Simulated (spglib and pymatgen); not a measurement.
**Li$_{2}$Fe$_{12}$P$_{7}$ structure problem**

A powder of Li$_{2}$Fe$_{12}$P$_{7}$ is hexagonal.

Simulated powder pattern, Cu Kα, λ = 1.54184 Å (kinematic, ideal powder, no thermal factors, no anomalous dispersion; the 18 strongest lines at most, above 1 %, up to 2θ = 90°):

```csv
2θ (°),I/Imax (%)
11.18,36
19.42,40
22.46,7.9
28.31,7.1
34.56,4.9
39.95,100
41.12,7.2
43.23,24
45.86,9.4
47.80,7.5
49.25,50
50.24,23
53.02,27
53.31,23
53.43,8.6
57.39,5.3
76.29,12
78.51,16
```

Assign Miller indices and find the cell.

Centring P, a = 9.1399 Å, b = 9.1399 Å, c = 3.4370 Å, α = 90.00°, β = 90.00°, γ = 120.00°. Lines: 11.18° (1 0 -1 0), 19.42° (1 1 -2 0), 22.46° (2 0 -2 0), 28.31° (1 0 -1 1), 34.56° (2 0 -2 1), 39.95° (1 2 -3 1)+(2 1 -3 1), 41.12° (1 3 -4 0)+(3 1 -4 0), 43.23° (3 0 -3 1), 45.86° (4 0 -4 0), 47.80° (2 2 -4 1), 49.25° (3 1 -4 1)+(1 3 -4 1), 50.24° (2 3 -5 0)+(3 2 -5 0), 53.02° (4 1 -5 0)+(1 4 -5 0), 53.31° (0002), 53.43° (4 0 -4 1), 57.39° (3 2 -5 1)+(2 3 -5 1), 76.29° (2 3 -5 2)+(3 2 -5 2), 78.51° (4 1 -5 2)+(1 4 -5 2). The structure behind the pattern has space group P-6 (No. 174); the lines alone need not fix it.

Structure: Materials Project mp-760680, relaxed with DFT. Analysis: spglib and pymatgen, 0.01 Å.
